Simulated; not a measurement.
A self-consistent single point of a (100) slab of AgCl (cut from a parent of space group no. 225; 8 atoms in the cell) with the unnamed code

Method of the run: PBE (plane waves, PAW; the unnamed code).

Input as run:

Input for the unnamed code:
```yaml
# AgCl
crystal:
  lattice:
    - [3.904820, 0.000000, 0.000000]
    - [-3.904820, 3.904820, 0.000000]
    - [0.000000, 0.000000, 22.283408]
  atoms:
    - { symbol: Ag, position: [0.000000, 0.000000, 0.438048] }
    - { symbol: Ag, position: [1.000000, 0.500000, 0.314135] }
    - { symbol: Ag, position: [0.000000, 0.000000, 0.685865] }
    - { symbol: Ag, position: [1.000000, 0.500000, 0.561956] }
    - { symbol: Cl, position: [0.000000, 0.000000, 0.314135] }
    - { symbol: Cl, position: [1.000000, 0.500000, 0.438048] }
    - { symbol: Cl, position: [0.000000, 0.000000, 0.561956] }
    - { symbol: Cl, position: [1.000000, 0.500000, 0.685865] }
basis:
  ecutwfc: 30.9 Ry
kpoints:
  mp_grid: { grid: [8, 8, 1] }
hamiltonian:
  xc: pbe
  pseudopotentials: { kind: paw }
scf:
  occupations: { method: fermi_dirac, width: 0.0015 Ry }
output:
  forces: true
  eigenvalues: true
  stress: true
```

Output, abridged:

```
WARN the atoms were moved onto the symmetric positions of the space group found under crystal.symmetry.tolerance 1.0e-5 (fractional …
WARN dft: RAYON_NUM_THREADS=1 ignored (pool sized by the plan → 1); use --threads N
Pseudopotentials: kind: paw
Pseudopotential: Ag, paw, valence charge 19
Pseudopotential: Cl, paw, valence charge 7
Crystal: 8 atoms, lattice volume = 339.769 Å³
Basis set: ecut = 420.4159175005146 eV, 6731 PW (Γ), exchange–correlation on 54×80×300 points (8 copies of the dense FFT grid, shifted against one another)
Bands: 63, of which v1, the nominal top of the filled ones, is band 52 counted from 1 (51 counted from 0)
Symmetry: 16 space group operations
Space group: P4/nmm (ITA 129), of the structure as read, at distance tolerance 7.0e-5 Å
k-points: 15 of 64
Initial density: superposition of atomic densities (neutral atoms: chi_scale 0, normalization atom), corrected by the library's trained network
Initial wavefunctions: pseudopotential atomic-orbital guess
Eigensolver: davidson
Functional: x = pbe(κ = 0.804, μ = 0.2195149727645171), c = pbe(β = 0.06672455060314922)
SCF iter   1: F=—  HF=-34683.335423 eV  |F-HF|=—  |Δ(HF+E_count)|=         —  Δρ=7.02e-4  dr2=2.50e-3  ethr=1.77e-3  ⟨swp⟩=7.7  Hψ=3988  notcnv=0  defer=5
all-band conjugate gradients solve this SCF's bands
preconditioner: auto → Resta (q_TF=auto, 2.240 Å⁻¹)
SCF iter   2: F=—  HF=-34683.336062 eV  |F-HF|=—  |Δ(HF+E_count)|=   6.38e-4  Δρ=3.17e-4  dr2=6.13e-4  ethr=2.40e-6  ⟨swp⟩=2.9  Hψ=2138  notcnv=0  defer=91
SCF iter   3: F=—  HF=-34683.336124 eV  |F-HF|=—  |Δ(HF+E_count)|=   6.20e-5  Δρ=1.24e-4  dr2=7.22e-5  ethr=5.89e-7  ⟨swp⟩=2.1  Hψ=1339  notcnv=0  defer=91
SCF iter   4: F=—  HF=-34683.336311 eV  |F-HF|=—  |Δ(HF+E_count)|=   1.87e-4  Δρ=4.35e-5  dr2=9.52e-6  ethr=6.95e-8  ⟨swp⟩=2.1  Hψ=1334  notcnv=0  defer=91
SCF iter   5: F=—  HF=-34683.336311 eV  |F-HF|=—  |Δ(HF+E_count)|=   3.96e-7  Δρ=2.04e-5  dr2=1.32e-6  ethr=9.15e-9  ⟨swp⟩=2.0  Hψ=1348  notcnv=0  defer=91
SCF iter   6: F=—  HF=-34683.336311 eV  |F-HF|=—  |Δ(HF+E_count)|=   2.18e-8  Δρ=6.06e-6  dr2=1.26e-7  ethr=1.27e-9  ⟨swp⟩=2.0  Hψ=1483  notcnv=0  defer=91
SCF iter   7: F=-34683.336311 eV  HF=-34683.336311 eV  |F-HF|=2.47e-9  |Δ(HF+E_count)|=   1.52e-7  Δρ=1.23e-6  dr2=7.13e-9  ethr=9.62e-11  ⟨swp⟩=13.3  Hψ=4438  notcnv=0
SCF 1 converged in 7 iterations: F = -34683.336311 eV  dr2 = 7.13e-9
SCF converged after 7 iterations
Free energy (F): -34683.336311 eV
Harris-Foulkes:  -34683.336311 eV  (|F-HF|=2.47e-9)
Internal energy: -34683.336311 eV  (E = F + TS)
E sigma→0 (E₀):  -34683.336311 eV
Fermi energy:    2.052897 eV
--- Per-component energies (eV) ---
  E_band       = -2125.838009
  E_kinetic    = 2756.253515
  E_local      = -76429.099802  (includes V_loc(G=0)·N_el)
  E_nonlocal   = 450.401075
  E_hartree    = 37083.851363
  E_xc         = -1159.396564
  E_vxc        = -1415.871787  (∫ρ·V_xc dr)
  E_paw        = -18259.381490  (= ΣΔE_a)
  E_vpaw       = -1655.213489  (= ΣTr[D̂ρ^β])
  E_aug_tail   = 0.001640  (compensation charges beyond the density's cutoff)
  E_ewald      = 20874.033952
  E_smearing   = -0.000000  (= −TS)
  E_closure    = -0.000000  (closes the sum)
  Σ components = -34683.336311   (vs F -34683.336311, Δ=0.00e0)
--- Forces (eV/Å), atoms counted from 1 ---
  atom   1  Ag     0.00000000    -0.00000000    -0.01886750
  atom   2  Ag     0.00000000     0.00000000     0.05396490
  atom   3  Ag     0.00000000     0.00000000    -0.05396490
  atom   4  Ag     0.00000000     0.00000000     0.01886750
  atom   5  Cl     0.00000000     0.00000000    -0.27188798
  atom   6  Cl     0.00000000     0.00000000     0.02059709
  atom   7  Cl     0.00000000     0.00000000    -0.02059709
  atom   8  Cl     0.00000000     0.00000000     0.27188798
  max |Σ_I F_I| component: 0.00e0 eV/Å
--- Stress (GPa, compression-positive) ---
        0.163467       0.000000       0.000000
        0.000000       0.163467       0.000000
        0.000000       0.000000       0.848782
  P = ⅓ Tr σ = 0.3919 GPa (3.919 kbar)
  The stress holds the Pulay correction. Without it, at fixed plane waves, as pw.x and ABINIT print it: P = 0.3729 GPa
--- Band table (eV; the first three rows and the last of 15) ---
  k-point 0: bands = ["-88.4362", "-88.4362", "-88.1469", "-88.1469", "-51.9923", "-51.9923", "-51.9610", "-51.9610", "-51.9610", "-51.9610", "-51.6866", "-51.6866", "-51.6860", "-51.6860", "-51.6825", "-51.6810", "-13.6019", "-13.4453", "-13.2885", [...]
  k-point 1: bands = ["-88.4362", "-88.4362", "-88.1469", "-88.1469", "-51.9923", "-51.9922", "-51.9612", "-51.9612", "-51.9610", "-51.9610", "-51.6868", "-51.6865", "-51.6862", "-51.6860", "-51.6824", "-51.6811", "-13.5622", "-13.4126", "-13.2656", [...]
  k-point 2: bands = ["-88.4362", "-88.4362", "-88.1469", "-88.1469", "-51.9922", "-51.9922", "-51.9618", "-51.9618", "-51.9609", "-51.9609", "-51.6873", "-51.6869", "-51.6864", "-51.6860", "-51.6822", "-51.6812", "-13.4576", "-13.3295", "-13.2113", [...]
  k-point 14: bands = ["-88.4361", "-88.4361", "-88.1468", "-88.1468", "-51.9921", "-51.9921", "-51.9624", "-51.9624", "-51.9624", "-51.9624", "-51.6881", "-51.6881", "-51.6873", "-51.6873", "-51.6816", "-51.6816", "-13.1772", "-13.1772", [...]
```

The run converged in 7 iterations.

The starting cell has typed, rounded lattice constants, without a prior relaxation at this level. The slab is cut from that crystal, and its faces are unrelaxed. Its lattice was rescaled by up to half a per cent. Spin polarisation is off, though cut faces can carry moments; a gap of a slab can lie between surface states.
